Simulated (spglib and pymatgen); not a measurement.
## GeSbTe$_{3}$ structure problem

```cif
data_Ge3Sb3Te9
_chemical_formula_sum 'Ge3 Sb3 Te9'
_space_group_name_H-M_alt 'R3m :H'
_space_group_IT_number 160
_space_group_name_Hall 'R 3 -2"'
_cell_length_a 4.20696
_cell_length_b 4.20696
_cell_length_c 29.61439
_cell_angle_alpha 90.000
_cell_angle_beta 90.000
_cell_angle_gamma 120.000
loop_
_atom_site_label
_atom_site_type_symbol
_atom_site_symmetry_multiplicity
_atom_site_Wyckoff_symbol
_atom_site_fract_x
_atom_site_fract_y
_atom_site_fract_z
_atom_site_occupancy
Ge1 Ge 3 a 0.00000 0.00000 0.40218 1
Sb1 Sb 3 a 0.00000 0.00000 0.60230 1
Te1 Te 3 a 0.00000 0.00000 0.00165 1
Te2 Te 3 a 0.00000 0.00000 0.20743 1
Te3 Te 3 a 0.00000 0.00000 0.78646 1
```

Q: Which lines does a powder of this crystal give with Cu Kα radiation (λ = 1.54184 Å)?

A: Simulated powder pattern, Cu Kα, λ = 1.54184 Å (kinematic, ideal powder, no thermal factors, no anomalous dispersion; the 30 strongest lines at most, above 1 %, up to 2θ = 90°):

| 2θ (°) | I/Imax (%) | hkl |
|---|---|---|
| 8.96 | 1.7 | (0003) |
| 17.97 | 1.3 | (0006) |
| 25.17 | 2.0 | (0 1 -1 2) |
| 27.10 | 3.0 | (0009) |
| 27.28 | 3.6 | (1 0 -1 4) |
| 28.77 | 100 | (0 1 -1 5) |
| 32.43 | 2.9 | (1 0 -1 7) |
| 34.54 | 1.7 | (0 1 -1 8) |
| 39.20 | 37 | (1 0 -1 10) |
| 41.72 | 1.9 | (0 1 -1 11) |
| 43.00 | 35 | (1 1 -2 0) |
| 45.97 | 5.9 | (0 0 0 15) |
| 47.05 | 2.4 | (1 0 -1 13) |
| 49.85 | 2.6 | (0 1 -1 14) |
| 51.57 | 3.0 | (1 1 -2 9) |
| 52.56 | 18 | (2 0 -2 5) |
| 55.70 | 1.7 | (1 0 -1 16) |
| 57.58 | 1.7 | (1 1 -2 12) |
| 59.58 | 11 | (0 2 -2 10) |
| 64.76 | 13 | (1 1 -2 15) |
| 65.09 | 1.3 | (1 0 -1 19) |
| 68.39 | 3.7 | (0 1 -1 20) |
| 70.17 | 15 | (1 2 -3 5) |
| 73.01 | 2.8 | (1 1 -2 18) |
| 76.25 | 10 | (2 1 -3 10) |
| 78.81 | 5.8 | (3 0 -3 0) |
| 78.84 | 1.8 | (0 1 -1 23) |
| 82.32 | 1.6 | (1 1 -2 21) |
| 84.28 | 2.1 | (2 0 -2 20) |
| 86.37 | 1.4 | (1 0 -1 25) |

The structure is the DFT-relaxed one (GGA, GGA+U or r2SCAN) of Materials Project entry mp-1224339. (spglib and pymatgen; tolerance 0.01 Å.)
